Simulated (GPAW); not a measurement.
## Work function of 1T-TiSeTe monolayer at several levels

Aim: the work function of both faces of 1T-TiSeTe monolayer, and its spread over functionals and bases.

Main program and level: GPAW 26.7.0; GPAW, PAW setups; layer in a repeated cell with vacuum, relaxation of atoms and in-plane cell, in the first sound run; inputs show where later runs differ.

### Step 1. The starting structure

The cell holds 3 atoms: 1 Te, 1 Ti and 1 Se. Cell: a = 3.645 Å, b = 3.645 Å, c = 21.534 Å, α = 90.0°, β = 90.0°, γ = 120.0°. Vacuum lies along c.

### Step 2. Relaxing the atoms

Forces are removed first; all later runs use this geometry.

The input, run.py:

```python
import json
import numpy as np
from ase import Atoms
from ase.filters import FrechetCellFilter
from ase.optimize import BFGS
from gpaw import GPAW, PW

slab = Atoms(
    ['Te', 'Ti', 'Se'],
    positions=[
        [1.82250, 1.05222, 9.00000],
        [0.00000, 0.00000, 10.90707],
        [-0.00000, 2.10444, 12.53401]],
    cell=[[3.645, 0.0, 0.0], [-1.8225, 3.15666, 0.0], [0.0, 0.0, 21.534]],
    pbc=[True, True, True])

slab.calc = GPAW(mode=PW(600), xc='PBE', kpts={'size': (9, 9, 1), 'gamma': True},
                 occupations={'name': 'fermi-dirac', 'width': 0.05}, nbands='160%',
                 convergence={'density': 1e-05}, maxiter=200,
                 symmetry={'tolerance': 1e-3}, txt='slab.txt')
result = {}
# The in-plane cell is free; stress needs a cell that repeats along all three vectors
path = []
opt = BFGS(FrechetCellFilter(slab, mask=[1, 1, 0, 0, 0, 1]), maxstep=0.2)
opt.attach(lambda: path.append((slab.get_potential_energy(), slab.positions.tolist(), slab.get_forces().tolist())))
result['relaxed'] = bool(opt.run(fmax=0.02, steps=45))
result['path'] = path
result['cell'] = slab.cell.tolist()
print('in-plane lattice', slab.cell.cellpar().round(4)[[0, 1, 5]])
energy = slab.get_potential_energy()
fermi = slab.calc.get_fermi_level()
v = slab.calc.get_electrostatic_potential().mean((0, 1)) - fermi
n = slab.calc.get_pseudo_density().mean((0, 1))
L = slab.cell[2, 2]
z = np.arange(len(v)) * L / len(v)
low, high = slab.positions[:, 2].min(), slab.positions[:, 2].max()
below, above = np.interp([low - 6.8, high + 6.8], z, v)
slopes = [np.interp(x, z, np.gradient(v, z)) for x in (low - 6.8, high + 6.8)]
eps = np.array([[slab.calc.get_eigenvalues(k, s) for k in range(len(slab.calc.get_ibz_k_points()))]
                for s in range(slab.calc.get_number_of_spins())]) - fermi
top, bottom = eps[eps < 0].max(), eps[eps > 0].min()
dipole = slab.get_dipole_moment()[2]
print(f'energy {energy:.4f} eV, Fermi level {fermi:.4f} eV, dipole {dipole:.5f} e A')
print(f'potential 6.8 A off the faces, from the Fermi level: lower {below:.4f} eV, upper {above:.4f} eV')
print(f'slope of the potential there: lower {slopes[0]:.5f}, upper {slopes[1]:.5f} eV/A')
print(f'nearest levels on the mesh: {top:.4f} and {bottom:.4f} eV')
print('magnetic moment', round(slab.get_magnetic_moment(), 3))
result.update(energy=energy, fermi=fermi, dipole=dipole, below=below, above=above, slopes=slopes, edges=[top, bottom],
              z=z.tolist(), v=v.tolist(), n=n.tolist(), positions=slab.positions.tolist(),
              forces=slab.get_forces(apply_constraint=False).tolist(), moments=slab.get_magnetic_moments().tolist())
json.dump(result, open('result.json', 'w'))
```

The run is started by

```
OMP_NUM_THREADS=1 OPENBLAS_NUM_THREADS=1 python run.py
```

Output:

```text
Step          Energy          fmax
BFGS:    0      -15.969355        1.435453
BFGS:    1      -16.018262        1.208506
BFGS:    2      -16.112155        0.470216
BFGS:    3      -16.119248        0.269329
BFGS:    4      -16.121503        0.212501
BFGS:    5      -16.126430        0.115176
BFGS:    6      -16.127239        0.113549
BFGS:    7      -16.131683        0.059763
BFGS:    8      -16.132665        0.025042
BFGS:    9      -16.132841        0.003918
in-plane lattice [  3.64   3.64 120.  ]
energy -16.1260 eV, Fermi level -1.5486 eV, dipole -0.01753 e A
potential 6.8 A off the faces, from the Fermi level: lower 4.9093 eV, upper 4.9682 eV
slope of the potential there: lower -0.01263, upper -0.01273 eV/A
nearest levels on the mesh: -0.0325 and 0.0035 eV
magnetic moment 0.0
```

The job ended after 7.4 min (1 thread of Arm Neoverse V1, shared host; peak memory 0.37 GiB).

This step gave:

```yaml
dipole_along_the_normal: -0.01753 e·Å
levels_nearest_the_fermi_level_on_the_mesh: -0.03247, 0.003505 eV from the Fermi level
```

The electrostatic potential energy of an electron (without an applied field's), less the Fermi level, planar mean by z:

```tsv
z (Å)	electrostatic potential energy of an electron (without an applied field's), less the Fermi level, planar mean (eV)
0.0	4.94
0.5	4.93
1.0	4.93
1.5	4.92
2.0	4.91
2.5	4.91
3.0	4.90
3.5	4.89
4.0	4.89
4.5	4.88
5.0	4.87
5.5	4.87
6.0	4.85
6.5	4.81
7.0	4.68
7.5	4.14
8.0	2.00
8.5	-5.59
9.0	-18.4
9.5	-11.7
10.0	-3.06
10.5	-6.50
11.0	-12.5
11.5	-6.50
12.0	-9.74
12.5	-15.1
13.0	-1.78
13.5	3.47
14.0	4.69
14.5	4.95
15.0	5.01
15.5	5.01
16.0	5.01
16.5	5.00
17.0	5.00
17.5	4.99
18.0	4.98
18.5	4.98
19.0	4.97
19.5	4.96
20.0	4.96
20.5	4.95
21.0	4.95
```

Table of pseudo valence density, planar mean by z:

```tsv
z (Å)	pseudo valence density, planar mean (e/Å³)
5.0	2.7e-5
5.5	1.1e-4
6.0	4.5e-4
6.5	0.00185
7.0	0.00770
7.5	0.0314
8.0	0.115
8.5	0.268
9.0	0.126
9.5	0.297
10.0	0.282
10.5	0.513
11.0	1.06
11.5	0.506
12.0	0.385
12.5	0.232
13.0	0.259
13.5	0.0799
14.0	0.0180
14.5	0.00385
15.0	8.3e-4
15.5	1.8e-4
16.0	4.1e-5
```

The relaxation lowered the energy of the cell by 0.161 eV (energies extrapolated to zero smearing; the optimiser's log prints free energies). The largest force left on a free atom is 0.0039 eV/Å.

### Step 3. The slab's potential

The work function is the vacuum plateau of the electrostatic potential less the Fermi level; a dipole layer lets the two faces have plateaus of their own.

This step: GPAW, PAW setups; slab in vacuum (GPAW 26.7.0).

The cell differs from the one that the last finished run ended in (c 21.534 → 21.285 Å).

run.py: that of step 2 with these lines changed.

```diff
@@ -3,4 +3,2 @@
 from ase import Atoms
-from ase.filters import FrechetCellFilter
-from ase.optimize import BFGS
 from gpaw import GPAW, PW
@@ -10,21 +8,14 @@
     positions=[
-        [1.82250, 1.05222, 9.00000],
-        [0.00000, 0.00000, 10.90707],
-        [-0.00000, 2.10444, 12.53401]],
-    cell=[[3.645, 0.0, 0.0], [-1.8225, 3.15666, 0.0], [0.0, 0.0, 21.534]],
-    pbc=[True, True, True])
+        [1.81999, 1.05077, 9.00000],
+        [0.00000, -0.00000, 10.85767],
+        [0.00000, 2.10155, 12.28555]],
+    cell=[[3.63999, 0.0, 0.0], [-1.81999, 3.15232, 0.0], [0.0, 0.0, 21.2855]],
+    pbc=[True, True, False])
 
-slab.calc = GPAW(mode=PW(600), xc='PBE', kpts={'size': (9, 9, 1), 'gamma': True},
+slab.calc = GPAW(mode=PW(400), xc='PBE', kpts={'size': (9, 9, 1), 'gamma': True},
                  occupations={'name': 'fermi-dirac', 'width': 0.05}, nbands='160%',
                  convergence={'density': 1e-05}, maxiter=200,
+                 poissonsolver={'dipolelayer': 'xy'},
                  symmetry={'tolerance': 1e-3}, txt='slab.txt')
 result = {}
-# The in-plane cell is free; stress needs a cell that repeats along all three vectors
-path = []
-opt = BFGS(FrechetCellFilter(slab, mask=[1, 1, 0, 0, 0, 1]), maxstep=0.2)
-opt.attach(lambda: path.append((slab.get_potential_energy(), slab.positions.tolist(), slab.get_forces().tolist())))
-result['relaxed'] = bool(opt.run(fmax=0.02, steps=45))
-result['path'] = path
-result['cell'] = slab.cell.tolist()
-print('in-plane lattice', slab.cell.cellpar().round(4)[[0, 1, 5]])
 energy = slab.get_potential_energy()
```

Output:

```text
energy -16.0482 eV, Fermi level -1.5079 eV, dipole -0.01303 e A
potential 6.8 A off the faces, from the Fermi level: lower 4.8376 eV, upper 5.0402 eV
slope of the potential there: lower 0.00002, upper 0.00001 eV/A
nearest levels on the mesh: -0.0321 and 0.0028 eV
magnetic moment 0.0
```

Run time: 31 s. Hardware: 1 thread; peak memory 0.2 GiB.

Numbers from this step:

```
dipole along the normal                    : -0.01303 e·Å
levels nearest the Fermi level on the mesh : -0.03209, 0.002796 eV from the Fermi level
upper work function                        : 5.040 eV
lower work function                        : 4.838 eV
```

Table of electrostatic potential energy of an electron (without an applied field's), less the Fermi level, planar mean by z:

z (Å), electrostatic potential energy of an electron (without an applied field's), less the Fermi level, planar mean (eV) and a bar from the least value:
```
      0.0        4.9 ##############################
      0.5        4.8 ##############################
      1.0        4.8 ##############################
      1.5        4.8 ##############################
      2.0        4.8 ##############################
      2.5        4.8 ##############################
      3.0        4.8 ##############################
      3.5        4.8 ##############################
      4.0        4.8 ##############################
      4.5        4.8 ##############################
      5.0        4.8 ##############################
      5.5        4.8 ##############################
      6.0        4.8 ##############################
      6.5        4.8 ##############################
      7.0        4.6 #############################
      7.5        3.9 #############################
      8.0        1.1 #########################
      8.5       -8.2 #############
      9.0      -19.0 
      9.5       -9.1 ############
     10.0       -2.8 ####################
     10.5       -8.3 #############
     11.0      -11.8 #########
     11.5       -5.8 ################
     12.0      -12.1 #########
     12.5      -12.6 ########
     13.0       -0.1 ########################
     13.5        3.9 #############################
     14.0        4.8 ##############################
     14.5        5.0 ##############################
     15.0        5.0 ##############################
     15.5        5.0 ##############################
     16.0        5.0 ##############################
     16.5        5.0 ##############################
     17.0        5.0 ##############################
     17.5        5.0 ##############################
     18.0        5.0 ##############################
     18.5        5.0 ##############################
     19.0        5.0 ##############################
     19.5        5.0 ##############################
     20.0        5.0 ##############################
     20.5        5.0 ##############################
     21.0        5.0 ##############################
```

The pseudo valence density, planar mean oscillates, so the rows of the table below give means over windows of 1 Å about each position, cut where the curve ends. Its maxima inside the range that stand out by 2 % of the span (Å: e/Å³): 8.5: 0.283, 9.6: 0.331, 10.9: 1.08, 12.8: 0.311. Its minima: 8.9: 0.104, 10.0: 0.276, 12.3: 0.198.

Pseudo valence density, planar mean against z; means over each step:

z (Å), pseudo valence density, planar mean (e/Å³) and a bar:
```
        5       0.00 
        6       0.00 
        7       0.01 #
        8       0.15 ######
        9       0.21 ########
       10       0.36 ##############
       11       0.80 ##############################
       12       0.33 ############
       13       0.20 ########
       14       0.02 #
       15       0.00 
       16       0.00
```

The potential is flat to 2.4e-5 eV/Å where it is read, so the vacuum is wide enough.

### Step 4. Self-consistent run: xc = "RPBE"

The same geometry under RPBE, to see how far the functional moves the levels against the vacuum.

run.py: that of step 3 with these lines changed.

```diff
@@ -14,3 +14,3 @@
 
-slab.calc = GPAW(mode=PW(400), xc='PBE', kpts={'size': (9, 9, 1), 'gamma': True},
+slab.calc = GPAW(mode=PW(400), xc='RPBE', kpts={'size': (9, 9, 1), 'gamma': True},
                  occupations={'name': 'fermi-dirac', 'width': 0.05}, nbands='160%',
```

Output:

```text
energy -15.0423 eV, Fermi level -1.3986 eV, dipole -0.01376 e A
potential 6.8 A off the faces, from the Fermi level: lower 4.7238 eV, upper 4.9380 eV
slope of the potential there: lower 0.00002, upper 0.00001 eV/A
nearest levels on the mesh: -0.0035 and 0.0779 eV
magnetic moment 0.0
```

Wall time 31 s (1 thread); peak memory 0.2 GiB.

This step gave:

| Item | Value |
| --- | --- |
| dipole along the normal | -0.01376 e·Å |
| levels nearest the Fermi level on the mesh | -0.003455, 0.07791 eV from the Fermi level |
| upper work function | 4.938 eV |
| lower work function | 4.724 eV |

Table of electrostatic potential energy of an electron (without an applied field's), less the Fermi level, planar mean by z:

```tsv
z (Å)	electrostatic potential energy of an electron (without an applied field's), less the Fermi level, planar mean (eV)
0.0	4.83
0.5	4.72
1.0	4.72
1.5	4.72
2.0	4.72
2.5	4.72
3.0	4.72
3.5	4.72
4.0	4.72
4.5	4.72
5.0	4.72
5.5	4.72
6.0	4.71
6.5	4.67
7.0	4.49
7.5	3.79
8.0	0.997
8.5	-8.31
9.0	-19.1
9.5	-9.23
10.0	-2.95
10.5	-8.39
11.0	-11.9
11.5	-5.96
12.0	-12.2
12.5	-12.7
13.0	-0.229
13.5	3.77
14.0	4.68
14.5	4.88
15.0	4.93
15.5	4.94
16.0	4.94
16.5	4.94
17.0	4.94
17.5	4.94
18.0	4.94
18.5	4.94
19.0	4.94
19.5	4.94
20.0	4.94
20.5	4.94
21.0	4.91
```

Table of pseudo valence density, planar mean by z:

```tsv
z (Å)	pseudo valence density, planar mean (e/Å³)
0.00	0
0.64	0
1.06	0
1.70	0
2.34	0
2.77	0
3.41	1.7e-6
4.04	1.4e-6
4.47	7.6e-6
5.11	5.5e-5
5.75	3.1e-4
6.17	9.9e-4
6.81	0.00579
7.45	0.0349
7.88	0.106
8.51	0.282
9.15	0.155
9.58	0.331
10.22	0.338
10.86	1.08
11.49	0.438
11.92	0.389
12.56	0.305
13.20	0.136
13.62	0.0407
14.26	0.00578
14.90	8.5e-4
15.33	2.4e-4
15.96	3.8e-5
16.60	3.8e-6
17.03	0
17.67	1.4e-6
18.31	0
18.73	0
19.37	0
20.01	0
20.43	0
21.07	0
```

Force by atom:

```tsv
atom	x (eV/Å)	y (eV/Å)	z (eV/Å)	size
Te1	0.000	0.000	-0.192	0.192
Ti2	0.000	0.000	-0.024	0.024
Se3	0.000	0.000	0.217	0.217
```

The upper face's work function is 4.938 eV, against 5.040 eV in the first plane-wave PBE run at this geometry.

### Step 5. Self-consistent run: xc = "revPBE"

The same geometry under revPBE, to see how far the functional moves the levels against the vacuum.

run.py: that of step 4 with these lines changed.

```diff
@@ -14,3 +14,3 @@
 
-slab.calc = GPAW(mode=PW(400), xc='RPBE', kpts={'size': (9, 9, 1), 'gamma': True},
+slab.calc = GPAW(mode=PW(400), xc='revPBE', kpts={'size': (9, 9, 1), 'gamma': True},
                  occupations={'name': 'fermi-dirac', 'width': 0.05}, nbands='160%',
```

Output:

```text
energy -15.1849 eV, Fermi level -1.4111 eV, dipole -0.01349 e A
potential 6.8 A off the faces, from the Fermi level: lower 4.7308 eV, upper 4.9407 eV
slope of the potential there: lower 0.00002, upper 0.00001 eV/A
nearest levels on the mesh: -0.0018 and 0.0767 eV
magnetic moment 0.0
```

Elapsed: 31 s, on 1 thread; peak memory 0.2 GiB.

Numbers from this step:

- dipole along the normal: -0.01349 e·Å
- levels nearest the Fermi level on the mesh: -0.001753, 0.07670 eV from the Fermi level
- upper work function: 4.941 eV
- lower work function: 4.731 eV

The upper face's work function is 4.941 eV, against 5.040 eV in the first plane-wave PBE run at this geometry.

### Step 6. OptPBE vdW: xc = "optPBE-vdW"

The same geometry under optPBE-vdW, to see how far the functional moves the levels against the vacuum (the van der Waals functionals take revPBE setups).

run.py: that of step 5 with these lines changed.

```diff
@@ -14,3 +14,3 @@
 
-slab.calc = GPAW(mode=PW(400), xc='revPBE', kpts={'size': (9, 9, 1), 'gamma': True},
+slab.calc = GPAW(mode=PW(400), xc='optPBE-vdW', kpts={'size': (9, 9, 1), 'gamma': True},
                  occupations={'name': 'fermi-dirac', 'width': 0.05}, nbands='160%',
```

Output:

```text
energy -50.4093 eV, Fermi level -1.6516 eV, dipole -0.01272 e A
potential 6.8 A off the faces, from the Fermi level: lower 5.0339 eV, upper 5.2316 eV
slope of the potential there: lower 0.00002, upper 0.00001 eV/A
nearest levels on the mesh: -0.0163 and 0.0861 eV
magnetic moment 0.0
```

Wall time 45 s (1 thread); peak memory 0.37 GiB.

This step gave:

```yaml
dipole_along_the_normal: -0.01272 e·Å
levels_nearest_the_fermi_level_on_the_mesh: -0.01632, 0.08609 eV from the Fermi level
upper_work_function: 5.232 eV
lower_work_function: 5.034 eV
```

Electrostatic potential energy of an electron (without an applied field's), less the Fermi level, planar mean against z:

```tsv
z (Å)	electrostatic potential energy of an electron (without an applied field's), less the Fermi level, planar mean (eV)
0.0	5.13
0.5	5.03
1.0	5.03
1.5	5.03
2.0	5.03
2.5	5.03
3.0	5.03
3.5	5.03
4.0	5.03
4.5	5.03
5.0	5.03
5.5	5.03
6.0	5.02
6.5	4.96
7.0	4.77
7.5	4.02
8.0	1.17
8.5	-8.17
9.0	-19.0
9.5	-9.13
10.0	-2.85
10.5	-8.27
11.0	-11.8
11.5	-5.83
12.0	-12.1
12.5	-12.5
13.0	-0.0602
13.5	3.99
14.0	4.94
14.5	5.16
15.0	5.22
15.5	5.23
16.0	5.23
16.5	5.23
17.0	5.23
17.5	5.23
18.0	5.23
18.5	5.23
19.0	5.23
19.5	5.23
20.0	5.23
20.5	5.23
21.0	5.21
```

The upper face's work function is 5.232 eV, against 5.040 eV in the first plane-wave PBE run at this geometry.

### Step 7. Self-consistent run: xc = "LDA"

The same geometry under LDA, to see how far the functional moves the levels against the vacuum.

run.py: that of step 6 with these lines changed.

```diff
@@ -14,3 +14,3 @@
 
-slab.calc = GPAW(mode=PW(400), xc='optPBE-vdW', kpts={'size': (9, 9, 1), 'gamma': True},
+slab.calc = GPAW(mode=PW(400), xc='LDA', kpts={'size': (9, 9, 1), 'gamma': True},
                  occupations={'name': 'fermi-dirac', 'width': 0.05}, nbands='160%',
```

Output:

```text
energy -18.0004 eV, Fermi level -1.8071 eV, dipole -0.01166 e A
potential 6.8 A off the faces, from the Fermi level: lower 5.1352 eV, upper 5.3161 eV
slope of the potential there: lower 0.00003, upper 0.00001 eV/A
nearest levels on the mesh: -0.0376 and 0.0141 eV
magnetic moment 0.0
```

Wall time 29 s (1 thread); peak memory 0.19 GiB.

Numbers from this step:

* dipole along the normal: -0.01166 e·Å
* levels nearest the Fermi level on the mesh: -0.03763, 0.01409 eV from the Fermi level
* upper work function: 5.316 eV
* lower work function: 5.135 eV

Electrostatic potential energy of an electron (without an applied field's), less the Fermi level, planar mean against z:

z (Å), electrostatic potential energy of an electron (without an applied field's), less the Fermi level, planar mean (eV) and a bar from the least value:
```
        0        5.2 ##############################
        1        5.1 ##############################
        2        5.1 ##############################
        3        5.1 ##############################
        4        5.1 ##############################
        5        5.1 ##############################
        6        5.1 ##############################
        7        4.9 #############################
        8        1.4 #########################
        9      -18.7 
       10       -2.5 ####################
       11      -11.5 #########
       12      -11.7 #########
       13        0.2 ########################
       14        5.1 ##############################
       15        5.3 ##############################
       16        5.3 ##############################
       17        5.3 ##############################
       18        5.3 ##############################
       19        5.3 ##############################
       20        5.3 ##############################
       21        5.3 ##############################
```

The upper face's work function is 5.316 eV, against 5.040 eV in the first plane-wave PBE run at this geometry.

### Step 8. Self-consistent run: xc = "vdW-DF2"

The same geometry under vdW-DF2, to see how far the functional moves the levels against the vacuum (the van der Waals functionals take revPBE setups).

run.py: that of step 7 with these lines changed.

```diff
@@ -14,3 +14,3 @@
 
-slab.calc = GPAW(mode=PW(400), xc='LDA', kpts={'size': (9, 9, 1), 'gamma': True},
+slab.calc = GPAW(mode=PW(400), xc='vdW-DF2', kpts={'size': (9, 9, 1), 'gamma': True},
                  occupations={'name': 'fermi-dirac', 'width': 0.05}, nbands='160%',
```

Output:

```text
energy -225.3576 eV, Fermi level -1.7057 eV, dipole -0.01212 e A
potential 6.8 A off the faces, from the Fermi level: lower 5.1520 eV, upper 5.3403 eV
slope of the potential there: lower -0.00000, upper 0.00002 eV/A
nearest levels on the mesh: -0.0003 and 0.0978 eV
magnetic moment 0.0
```

Run time: 44 s. Hardware: 1 thread; peak memory 0.37 GiB.

Numbers from this step:

```
dipole along the normal                    : -0.01212 e·Å
levels nearest the Fermi level on the mesh : -3.06e-4, 0.09779 eV from the Fermi level
upper work function                        : 5.340 eV
lower work function                        : 5.152 eV
```

The upper face's work function is 5.340 eV, against 5.040 eV in the first plane-wave PBE run at this geometry.

[end of part 1 of 2]

[Logs are printed without paths, hosts, clocks, repeated set-up lines and the standing remarks that a program may print on its own settings, such as how far it seeks lower states.]

[Hosts, paths, dates, database ids (printed as entryN), source tags and the programs' standing remarks are cut or masked in the printed files.]
